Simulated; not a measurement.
**A single-molecule junction: chain of 2 thiophene rings with direct metal-carbon ends, between Ag (111) faces with adatoms**

Aim: how well does this molecule conduct, and through which levels?

Program: an electronic-structure code. Level of theory: DFT PBE, plane waves, PAW; relaxation of a junction, electrodes held but for their tips, in the first sound run; inputs show where later runs differ. Results are calculated unless marked as measured.

### Step 1. The starting structure

The cell holds 61 atoms: 47 Ag, 8 C, 2 S and 4 H. Its edges and angles: a = 8.803 Å, b = 8.803 Å, c = 24.544 Å, α = 90.0°, β = 90.0°, γ = 60.0°. Electrodes: Ag (111) 3x3 face with an adatom; the apex atoms were set 10.503 Å apart; the free molecule is c1csc(-c2cccs2)c1. Regions: lower lead, 28 atoms (28 Ag); bridge, 14 atoms (8 C, 2 S and 4 H); upper lead, 19 atoms (19 Ag). The structure is stacked along c, and the current runs across the ab planes.

### Step 2. Relaxation of the scattering region

The bridge and the electrodes' tips relax, while 45 atoms stay at the lead's spacing, so that the ends still repeat as a lead.

Input file input.yaml:

```yaml
crystal:
  lattice:
    - [8.8034794258, 0.0, 0.0]
    - [4.4017397129, 7.6240368244, 0.0]
    - [0.0, 0.0, 24.5436669741]
  atoms:
    - { symbol: Ag, position: [0.833333333, 0.833333333, 0.0] }
    - { symbol: Ag, position: [0.833333333, 0.166666667, 0.0] }
    - { symbol: Ag, position: [0.833333333, 0.5, 0.0] }
    - { symbol: Ag, position: [0.166666667, 0.833333333, 0.0] }
    - { symbol: Ag, position: [0.166666667, 0.166666667, 0.0] }
    - { symbol: Ag, position: [0.166666667, 0.5, 0.0] }
    - { symbol: Ag, position: [0.5, 0.833333333, 0.0] }
    - { symbol: Ag, position: [0.5, 0.166666667, 0.0] }
    - { symbol: Ag, position: [0.5, 0.5, 0.0] }
    - { symbol: Ag, position: [0.944444444, 0.944444444, 0.097622072] }
    - { symbol: Ag, position: [0.944444444, 0.277777778, 0.097622072] }
    - { symbol: Ag, position: [0.944444444, 0.611111111, 0.097622072] }
    - { symbol: Ag, position: [0.277777778, 0.944444444, 0.097622072] }
    - { symbol: Ag, position: [0.277777778, 0.277777778, 0.097622072] }
    - { symbol: Ag, position: [0.277777778, 0.611111111, 0.097622072] }
    - { symbol: Ag, position: [0.611111111, 0.944444444, 0.097622072] }
    - { symbol: Ag, position: [0.611111111, 0.277777778, 0.097622072] }
    - { symbol: Ag, position: [0.611111111, 0.611111111, 0.097622072] }
    - { symbol: Ag, position: [0.055555556, 0.055555556, 0.195244143] }
    - { symbol: Ag, position: [0.055555556, 0.388888889, 0.195244143] }
    - { symbol: Ag, position: [0.055555556, 0.722222222, 0.195244143] }
    - { symbol: Ag, position: [0.388888889, 0.055555556, 0.195244143] }
    - { symbol: Ag, position: [0.388888889, 0.388888889, 0.195244143] }
    - { symbol: Ag, position: [0.388888889, 0.722222222, 0.195244143] }
    - { symbol: Ag, position: [0.722222222, 0.055555556, 0.195244143] }
    - { symbol: Ag, position: [0.722222222, 0.388888889, 0.195244143] }
    - { symbol: Ag, position: [0.722222222, 0.722222222, 0.195244143] }
    - { symbol: Ag, position: [0.5, 0.5, 0.28603267] }
    - { symbol: C, position: [0.451381597, 0.499998118, 0.371156753] }
    - { symbol: C, position: [0.3113454, 0.499996843, 0.395905147] }
    - { symbol: C, position: [0.323671846, 0.499996703, 0.453858971] }
    - { symbol: C, position: [0.472705791, 0.499997447, 0.472101732] }
    - { symbol: S, position: [0.595842171, 0.499998238, 0.41752199] }
    - { symbol: C, position: [0.527296156, 0.499997761, 0.527898247] }
    - { symbol: C, position: [0.676330928, 0.499996931, 0.546140974] }
    - { symbol: C, position: [0.688657348, 0.499997237, 0.60409479] }
    - { symbol: C, position: [0.548619789, 0.499998842, 0.628843237] }
    - { symbol: S, position: [0.404158367, 0.499999979, 0.582478074] }
    - { symbol: H, position: [0.205037636, 0.499996182, 0.373693215] }
    - { symbol: H, position: [0.225951027, 0.499995939, 0.480685342] }
    - { symbol: H, position: [0.774052537, 0.499995885, 0.519314551] }
    - { symbol: H, position: [0.794965983, 0.49999626, 0.626306688] }
    - { symbol: Ag, position: [0.5, 0.5, 0.71396733] }
    - { symbol: Ag, position: [0.277777778, 0.277777778, 0.804755857] }
    - { symbol: Ag, position: [0.277777778, 0.611111111, 0.804755857] }
    - { symbol: Ag, position: [0.277777778, 0.944444444, 0.804755857] }
    - { symbol: Ag, position: [0.611111111, 0.277777778, 0.804755857] }
    - { symbol: Ag, position: [0.611111111, 0.611111111, 0.804755857] }
    - { symbol: Ag, position: [0.611111111, 0.944444444, 0.804755857] }
    - { symbol: Ag, position: [0.944444444, 0.277777778, 0.804755857] }
    - { symbol: Ag, position: [0.944444444, 0.611111111, 0.804755857] }
    - { symbol: Ag, position: [0.944444444, 0.944444444, 0.804755857] }
    - { symbol: Ag, position: [0.388888889, 0.388888889, 0.902377928] }
    - { symbol: Ag, position: [0.388888889, 0.722222222, 0.902377928] }
    - { symbol: Ag, position: [0.388888889, 0.055555556, 0.902377928] }
    - { symbol: Ag, position: [0.722222222, 0.388888889, 0.902377928] }
    - { symbol: Ag, position: [0.722222222, 0.722222222, 0.902377928] }
    - { symbol: Ag, position: [0.722222222, 0.055555556, 0.902377928] }
    - { symbol: Ag, position: [0.055555556, 0.388888889, 0.902377928] }
    - { symbol: Ag, position: [0.055555556, 0.722222222, 0.902377928] }
    - { symbol: Ag, position: [0.055555556, 0.055555556, 0.902377928] }
kpoints:
  mp_grid: { grid: [2, 2, 1] }
scf:
  occupations: { method: fermi_dirac, width: 0.1 }
hamiltonian:
  xc: pbe
relax:
  constraints:
    - { sites: [0, 1, 2, 3, 4, 5, 6, 7, 8, 9, 10, 11, 12, 13, 14, 15, 16, 17, 18, 19, 20, 21, 22, 23, 24, 25, 26, 43, 44, 45, 46, 47, 48, 49, 50, 51, 52, 53, 54, 55, 56, 57, 58, 59, 60] }
  f_tol: 0.05
  max_steps: 35
```

Command:

```
$ dft run input.yaml --threads 4 --pin off --max-ram 16384MiB --backend cpu --events-out ev --progress --plain --runs-dir out
```

Numbers of over 12 decimals in the logs are rounded to 6 here.

The program printed:

```text
Warning: the atoms were moved onto the symmetric positions of the space group found under crystal.symmetry.tolerance 1.0e-5 (fractional; no operation is sought that the atoms, as they stand in a round, miss by more than twice it, and no atom is moved by as much as it), and the run uses the moved positions. Before a round's move an operation carried an atom to 5.31e-5 Å from where it should land, the largest such dist [...]
Engine: dft, aarch64-unknown-linux-gnu
Pseudopotentials: kind: paw
Pseudopotential: Ag, paw, valence charge 19, recommended cutoff 420 eV (normal), Ag.paw
Pseudopotential: C, paw, valence charge 4, recommended cutoff 420 eV (normal), C.paw
Pseudopotential: S, paw, valence charge 6, recommended cutoff 420 eV (normal), S.paw
Pseudopotential: H, paw, valence charge 1, recommended cutoff 420 eV (normal), H.paw
Functional definition: PBE
  parameter kappa = 0.804
  parameter beta = 0.066725
  exchange = pbe_x(kappa = kappa, mu = beta*pi^2/3)
  correlation = pbe_c(beta = beta)
Crystal: 61 atoms, lattice volume = 1647.323 Å³
Basis set: ecut = 420 eV, 32261 PW (Γ), exchange–correlation on 120×120×360 points (8 copies of the dense FFT grid, shifted against one another)
Bands: 565, of which v1, the nominal top of the filled ones, is band 471 counted from 1 (470 counted from 0)
Symmetry: 2 space group operations
Space group: P-1 (ITA 2), of the structure as read, at distance tolerance 1.2e-4 Å
k-points: 4
Non-local potential: Ag, projectors of the file, l = 0: 3, l = 1: 2, l = 2: 2, l = 3: 1
Non-local potential: C, projectors of the file, l = 0: 2, l = 1: 2, l = 2: 1
Non-local potential: S, projectors of the file, l = 0: 2, l = 1: 2, l = 2: 2
Non-local potential: H, projectors of the file, l = 0: 2, l = 1: 1
PAW form: soft (Blöchl's): semilocal exchange-correlation on the pseudo side does not see the compensation charge
PAW one-centre angular grid: Ag, 590 points (default); XC on 64 Gauss nodes
PAW one-centre angular grid: C, 110 points (default); XC on 64 Gauss nodes
PAW one-centre angular grid: S, 110 points (default); XC on 64 Gauss nodes
PAW one-centre angular grid: H, 110 points (default); XC on 64 Gauss nodes
Initial density: superposition of atomic densities (neutral atoms: chi_scale 0, normalization atom), corrected by the library's trained network
Initial wavefunctions: pseudopotential atomic-orbital guess
Functional: x = pbe(κ = 0.804, μ = 0.219515), c = pbe(β = 0.066725)
SCF iter   1: F=—  HF=-360619.642215 eV  |F-HF|=—  |Δ(HF+E_count)|=         —  Δρ=3.97e-3  dr2=2.50e0  ethr=1.77e-3  ⟨swp⟩=6.2  Hψ=8880  notcnv=0  defer=21
preconditioner: auto → LDOS  [metal: Δε(μ)=0.006 eV  Ē_g=9.212 eV  σ=0.100 eV  W_gap=0.02  n_scr=426 (ndim 8)  ℏωp=21.7 eV  f_vac=0.387  D(μ)=25.29/eV (n_scr^D=126)  β→1.0]
SCF iter   2: F=—  HF=-360620.171172 eV  |F-HF|=—  |Δ(HF+E_count)|=   5.29e-1  Δρ=9.78e-3  dr2=1.58e1  ethr=2.66e-4  ⟨swp⟩=2.0  Hψ=3813  notcnv=0  defer=233  recentre
SCF iter   3: F=—  HF=-360619.424379 eV  |F-HF|=—  |Δ(HF+E_count)|=   7.47e-1  Δρ=2.91e-3  dr2=1.41e0  ethr=2.66e-4  ⟨swp⟩=2.0  Hψ=3787  notcnv=0  defer=127
SCF iter   4: F=—  HF=-360619.259656 eV  |F-HF|=—  |Δ(HF+E_count)|=   1.65e-1  Δρ=6.26e-4  dr2=1.68e-2  ethr=1.50e-4  ⟨swp⟩=1.2  Hψ=2601  notcnv=0  defer=207
SCF iter   5: F=—  HF=-360619.261057 eV  |F-HF|=—  |Δ(HF+E_count)|=   1.40e-3  Δρ=5.34e-4  dr2=5.69e-2  ethr=1.78e-6  ⟨swp⟩=2.0  Hψ=3130  notcnv=0  defer=207
SCF iter   6: F=—  HF=-360619.259452 eV  |F-HF|=—  |Δ(HF+E_count)|=   1.60e-3  Δρ=2.17e-4  dr2=3.71e-3  ethr=1.78e-6  ⟨swp⟩=2.0  Hψ=3081  notcnv=0  defer=207
SCF iter   7: F=—  HF=-360619.259134 eV  |F-HF|=—  |Δ(HF+E_count)|=   3.18e-4  Δρ=8.92e-5  dr2=1.04e-3  ethr=3.94e-7  ⟨swp⟩=2.0  Hψ=3186  notcnv=0  defer=205
SCF iter   8: F=—  HF=-360619.259093 eV  |F-HF|=—  |Δ(HF+E_count)|=   4.14e-5  Δρ=6.12e-5  dr2=6.23e-4  ethr=1.10e-7  ⟨swp⟩=2.0  Hψ=2961  notcnv=0  defer=206
SCF iter   9: F=-360619.259020 eV  HF=-360619.259067 eV  |F-HF|=4.69e-5  |Δ(HF+E_count)|=   2.61e-5  Δρ=2.05e-5  dr2=4.95e-5  ethr=6.64e-9  ⟨swp⟩=3.0  Hψ=6868  notcnv=0
SCF 1 converged in 9 iterations: F = -360619.259020 eV  dr2 = 4.95e-5
  greatest PAW one-centre occupation: 1.000 electrons in one spin orbital (limit 2), on the Ag atom at site 42 (counted from 0), in its partial waves of l = 0
relax step   1: F+E_penalty+E_count = -360619.25901990 eV  Δ(F+E_penalty+E_count) = +0.000e0 eV  max|allowed force component| = 1.552e0 eV/Å  Δτ_max = 0.0000 Å  (9 SCF iters, dr2 threshold 6.25e-5 eV, accepted)
Initial density: handed on by an earlier stage of this run
Initial wavefunctions: those handed on with the density
iter 1 solved again at ethr=6.15e-6 eV; its pass at ethr=3.10e-3 eV (dr2=5.78e-2 eV) is discarded
SCF iter   1: F=—  HF=-360619.361180 eV  |F-HF|=—  |Δ(HF+E_count)|=         —  Δρ=1.25e-3  dr2=5.58e-2  ethr=6.15e-6  ⟨swp⟩=2.0  Hψ=6456  notcnv=0  defer=263
preconditioner: auto → LDOS  [metal: Δε(μ)=0.076 eV  Ē_g=9.262 eV  σ=0.100 eV  W_gap=0.18  n_scr=426 (ndim 8)  ℏωp=21.7 eV  f_vac=0.387  D(μ)=30.47/eV (n_scr^D=188)  β→1.0]
SCF iter   2: F=—  HF=-360619.358232 eV  |F-HF|=—  |Δ(HF+E_count)|=   2.95e-3  Δρ=5.18e-4  dr2=6.33e-3  ethr=5.93e-6  ⟨swp⟩=3.0  Hψ=3161  notcnv=0  defer=263
SCF iter   3: F=—  HF=-360619.356962 eV  |F-HF|=—  |Δ(HF+E_count)|=   1.27e-3  Δρ=2.65e-4  dr2=2.11e-3  ethr=6.73e-7  ⟨swp⟩=3.0  Hψ=4772  notcnv=0  defer=263
SCF iter   4: F=—  HF=-360619.356578 eV  |F-HF|=—  |Δ(HF+E_count)|=   3.84e-4  Δρ=8.82e-5  dr2=2.34e-4  ethr=2.24e-7  ⟨swp⟩=2.0  Hψ=3758  notcnv=0  defer=263
SCF iter   5: F=-360619.356512 eV  HF=-360619.356531 eV  |F-HF|=1.89e-5  |Δ(HF+E_count)|=   4.73e-5  Δρ=2.57e-5  dr2=2.19e-5  ethr=1.06e-8  ⟨swp⟩=3.0  Hψ=7201  notcnv=0
SCF 2 converged in 5 iterations: F = -360619.356512 eV  dr2 = 2.19e-5
relax step   2: F+E_penalty+E_count = -360619.35651203 eV  Δ(F+E_penalty+E_count) = -9.749e-2 eV  max|allowed force component| = 8.359e-1 eV/Å  Δτ_max = 0.0319 Å  (5 SCF iters, dr2 threshold 1.00e-4 eV, accepted)
SCF iter   1: F=—  HF=-360619.408893 eV  |F-HF|=—  |Δ(HF+E_count)|=         —  Δρ=2.14e-3  dr2=4.72e-1  ethr=5.03e-5  ⟨swp⟩=3.8  Hψ=4358  notcnv=0  defer=266
preconditioner: auto → LDOS  [metal: Δε(μ)=0.032 eV  Ē_g=9.261 eV  σ=0.100 eV  W_gap=0.08  n_scr=426 (ndim 8)  ℏωp=21.7 eV  f_vac=0.387  D(μ)=31.36/eV (n_scr^D=188)  β→1.0]
SCF iter   2: F=—  HF=-360619.388902 eV  |F-HF|=—  |Δ(HF+E_count)|=   2.00e-2  Δρ=7.30e-4  dr2=1.59e-2  ethr=5.02e-5  ⟨swp⟩=2.0  Hψ=3697  notcnv=0  defer=266
[...]
Fermi energy:    6.787962 eV
--- Per-component energies (eV) ---
  E_band       = -20296.150218
  E_kinetic    = 25751.564348
  E_local      = -1023719.776917  (includes V_loc(G=0)·N_el)
  E_nonlocal   = 4053.383078
  E_hartree    = 502373.628060
  E_xc         = -9277.669167
  E_vxc        = -11700.709447  (∫ρ·V_xc dr)
  E_paw        = -185402.541300  (= ΣΔE_a)
  E_vpaw       = -19427.856039  (= ΣTr[D̂ρ^β])
  E_aug_tail   = 0.009870  (compensation charges beyond the density's cutoff)
  E_ewald      = 325602.951876
  E_smearing   = -0.940513  (= −TS)
  E_closure    = -0.000000  (closes the sum)
  Σ components = -360619.390665   (vs F -360619.390665, Δ=0.00e0)
--- Forces (eV/Å), atoms counted from 1 ---
  atom   1  Ag    -0.00382351    -0.00364542     0.00701952
  atom   2  Ag     0.00444433    -0.00644011     0.00179508
  atom   3  Ag     0.01211792     0.00035409     0.00334279
  atom   4  Ag    -0.00444433     0.00644011    -0.00179508
  atom   5  Ag     0.00382351     0.00364542    -0.00701952
  atom   6  Ag    -0.01211792    -0.00035409    -0.00334279
  atom   7  Ag     0.00719307     0.01080503     0.00149210
  atom   8  Ag    -0.00719307    -0.01080503    -0.00149210
  atom   9  Ag     0.00000000     0.00000000     0.00000000
  atom  10  Ag    -0.00210633     0.00145423    -0.05612459
  atom  11  Ag    -0.01857854     0.00349107    -0.06436558
  atom  12  Ag    -0.00285719     0.00937774    -0.05559804
  atom  13  Ag    -0.00494409    -0.02359048    -0.06085948
  atom  14  Ag     0.02380976     0.01138194    -0.05501719
  atom  15  Ag    -0.00621969     0.00685993    -0.15674065
  atom  16  Ag     0.00788605    -0.00446081    -0.05140457
  atom  17  Ag    -0.00143889    -0.01278418    -0.16670322
  atom  18  Ag     0.00685597     0.00785491    -0.17115387
  atom  19  Ag     0.00503824     0.00734258    -0.06208878
  atom  20  Ag    -0.00447007    -0.00510161    -0.06037100
  atom  21  Ag    -0.01361424     0.00617172    -0.00967154
  atom  22  Ag    -0.00803689     0.00401292    -0.05721239
  atom  23  Ag    -0.01820266    -0.03178643    -0.02897473
  atom  24  Ag     0.02901933     0.02709667    -0.00483102
  atom  25  Ag     0.00185606     0.00053812     0.00657031
  atom  26  Ag     0.01542067     0.00270059     0.00970928
  atom  27  Ag    -0.01116357    -0.01013190     0.01441116
  atom  28  Ag    -0.00010327     0.00011375     0.00065264
  atom  29  C      0.00299952     0.00551234     0.00497953
  atom  30  C     -0.00490514    -0.00718705     0.01233838
  atom  31  C     -0.00044085     0.00291672    -0.02062759
  atom  32  C     -0.01145718     0.00188280     0.01823012
  atom  33  S      0.00406737    -0.00289855    -0.00594378
  atom  34  C      0.01145718    -0.00188280    -0.01823012
  atom  35  C      0.00044085    -0.00291672     0.02062759
  atom  36  C      0.00490514     0.00718705    -0.01233838
  atom  37  C     -0.00299952    -0.00551234    -0.00497953
  atom  38  S     -0.00406737     0.00289855     0.00594378
  atom  39  H      0.00288828     0.00040052    -0.00353289
  atom  40  H      0.00112075    -0.00060227     0.00400132
[...]
atom  50  Ag     0.01361424    -0.00617172     0.00967154
  atom  51  Ag     0.00447007     0.00510161     0.06037100
  atom  52  Ag    -0.00503824    -0.00734258     0.06208878
  atom  53  Ag    -0.00685597    -0.00785491     0.17115387
  atom  54  Ag     0.00143889     0.01278418     0.16670322
  atom  55  Ag    -0.00788605     0.00446081     0.05140457
  atom  56  Ag     0.00621969    -0.00685993     0.15674065
  atom  57  Ag    -0.02380976    -0.01138194     0.05501719
  atom  58  Ag     0.00494409     0.02359048     0.06085948
  atom  59  Ag     0.00285719    -0.00937774     0.05559804
  atom  60  Ag     0.01857854    -0.00349107     0.06436558
  atom  61  Ag     0.00210633    -0.00145423     0.05612459
  max |Σ_I F_I| component: 5.55e-17 eV/Å
--- Relaxed structure (5 steps of the walk, 5 accepted, 0 SCFs on fresh bases) ---
  F+E_penalty+E_count = -360619.39066459 eV   max|allowed force component| = 2.063e-2 eV/Å
  atoms:
    - { symbol: Ag, position: [0.833333, 0.833333, -1.2512759471728428e-17] }
    - { symbol: Ag, position: [0.833333, 0.166666667, -1.2512759471728428e-17] }
    - { symbol: Ag, position: [0.833333, 0.500000, -1.2512759471728428e-17] }
    - { symbol: Ag, position: [0.166667, 0.833333, -1.2512759471728428e-17] }
    - { symbol: Ag, position: [0.166667, 0.166666667, -1.2512759471728428e-17] }
    - { symbol: Ag, position: [0.166667, 0.500000, -1.2512759471728428e-17] }
    - { symbol: Ag, position: [0.500000, 0.833333, -1.2512759471728428e-17] }
    - { symbol: Ag, position: [0.500000, 0.166666667, -1.2512759471728428e-17] }
    - { symbol: Ag, position: [0.500000, 0.500000, -1.2512759471728428e-17] }
    - { symbol: Ag, position: [0.944444, 0.944444, 0.097622] }
    - { symbol: Ag, position: [0.944444, 0.277778, 0.097622] }
    - { symbol: Ag, position: [0.944444, 0.611111, 0.097622] }
    - { symbol: Ag, position: [0.277778, 0.944444, 0.097622] }
    - { symbol: Ag, position: [0.277778, 0.277778, 0.097622] }
    - { symbol: Ag, position: [0.277778, 0.611111, 0.097622] }
    - { symbol: Ag, position: [0.611111, 0.944444, 0.097622] }
    - { symbol: Ag, position: [0.611111, 0.277778, 0.097622] }
    - { symbol: Ag, position: [0.611111, 0.611111, 0.097622] }
    - { symbol: Ag, position: [0.055556, 0.055556, 0.195244] }
    - { symbol: Ag, position: [0.055556, 0.388888889, 0.195244] }
    - { symbol: Ag, position: [0.055556, 0.722222, 0.195244] }
    - { symbol: Ag, position: [0.388889, 0.055556, 0.195244] }
    - { symbol: Ag, position: [0.388889, 0.388888889, 0.195244] }
    - { symbol: Ag, position: [0.388889, 0.722222, 0.195244] }
    - { symbol: Ag, position: [0.722222222, 0.055556, 0.195244] }
    - { symbol: Ag, position: [0.722222222, 0.388888889, 0.195244] }
    - { symbol: Ag, position: [0.722222, 0.722222, 0.195244] }
    - { symbol: Ag, position: [0.499124, 0.501074, 0.285854] }
    - { symbol: C, position: [0.453616, 0.500304, 0.369211] }
    - { symbol: C, position: [0.313612, 0.499920, 0.396247] }
    - { symbol: C, position: [0.324055, 0.499708, 0.453322] }
    - { symbol: C, position: [0.473502, 0.500050, 0.472609] }
    - { symbol: S, position: [0.596907, 0.500661, 0.416645] }
    - { symbol: C, position: [0.526498, 0.499950, 0.527391] }
    - { symbol: C, position: [0.675945, 0.500292, 0.546678] }
    - { symbol: C, position: [0.686388, 0.500080, 0.603753] }
    - { symbol: C, position: [0.546384, 0.499696, 0.630789] }
    - { symbol: S, position: [0.403093, 0.499339, 0.583355] }
    - { symbol: H, position: [0.205649, 0.499643, 0.374656] }
    - { symbol: H, position: [0.226397, 0.499356, 0.480515] }
    - { symbol: H, position: [0.773603, 0.500644, 0.519485] }
    - { symbol: H, position: [0.794351, 0.500357, 0.625344] }
    - { symbol: Ag, position: [0.500876, 0.498926, 0.714146] }
    - { symbol: Ag, position: [0.277778, 0.277778, 0.804756] }
    - { symbol: Ag, position: [0.277778, 0.611111, 0.804756] }
    - { symbol: Ag, position: [0.277778, 0.944444, 0.804756] }
    - { symbol: Ag, position: [0.611111, 0.277778, 0.804756] }
    - { symbol: Ag, position: [0.611111, 0.611111, 0.804756] }
    - { symbol: Ag, position: [0.611111, 0.944444, 0.804756] }
    - { symbol: Ag, position: [0.944444, 0.277778, 0.804756] }
    - { symbol: Ag, position: [0.944444, 0.611111, 0.804756] }
    - { symbol: Ag, position: [0.944444, 0.944444, 0.804756] }
    - { symbol: Ag, position: [0.388889, 0.388888889, 0.902378] }
    - { symbol: Ag, position: [0.388889, 0.722222, 0.902378] }
    - { symbol: Ag, position: [0.388889, 0.055556, 0.902378] }
    - { symbol: Ag, position: [0.722222222, 0.388888889, 0.902378] }
    - { symbol: Ag, position: [0.722222, 0.722222, 0.902378] }
    - { symbol: Ag, position: [0.722222222, 0.055556, 0.902378] }
    - { symbol: Ag, position: [0.055556, 0.388888889, 0.902378] }
    - { symbol: Ag, position: [0.055556, 0.722222, 0.902378] }
    - { symbol: Ag, position: [0.055556, 0.055556, 0.902378] }
[key lines of the parts left out:]
SCF converged after 6 iterations
Free energy (F): -360619.390665 eV
```

Elapsed: 7.3 min, on 4 threads of Arm Neoverse V1, shared host; peak memory 11 GiB; 29 min of CPU time.

This run has no spin polarisation although its electron count is odd.

Relaxation path:

| step | energy less that of the first step (eV) | largest force component (eV/Å) |
| --- | --- | --- |
| 1 | 0.0000 | 1.5522 |
| 2 | -0.0975 | 0.8359 |
| 3 | -0.1298 | 0.1479 |
| 4 | -0.1313 | 0.0558 |
| 5 | -0.1316 | 0.0206 |

Forces are held to the 2 operations that the run works with; a distortion that breaks them can't arise in this run.

The atoms that moved most (Å):

| atom | dx | dy | dz | length |
| --- | --- | --- | --- | --- |
| C29 | 0.021 | 0.002 | -0.048 | 0.052 |
| C37 | -0.021 | -0.002 | 0.048 | 0.052 |
| S33 | 0.012 | 0.005 | -0.022 | 0.025 |
| S38 | -0.012 | -0.005 | 0.022 | 0.025 |
| H42 | -0.004 | 0.003 | -0.024 | 0.024 |
| H39 | 0.004 | -0.003 | 0.024 | 0.024 |
| C30 | 0.020 | -0.001 | 0.008 | 0.021 |
| C36 | -0.020 | 0.001 | -0.008 | 0.021 |

This step gave:

```yaml
energy_at_zero_smearing: -360618.9204 eV
```

The largest force component on a free atom ends at 0.021 eV/Å, under the limit of 0.05. The apex atoms end 10.51 Å apart, and their nearest bridge atoms lie at 2.09 Å (Ag–C) and 2.09 Å (Ag–C).

(Part 1 of 3 ends here.)

[Logs are printed without paths, hosts, clocks, repeated set-up lines and the standing remarks that a program may print on its own settings, such as how far it seeks lower states.]

[Hosts, paths, dates, database ids (printed as entryN), source tags and the programs' standing remarks are cut or masked in the printed files.]
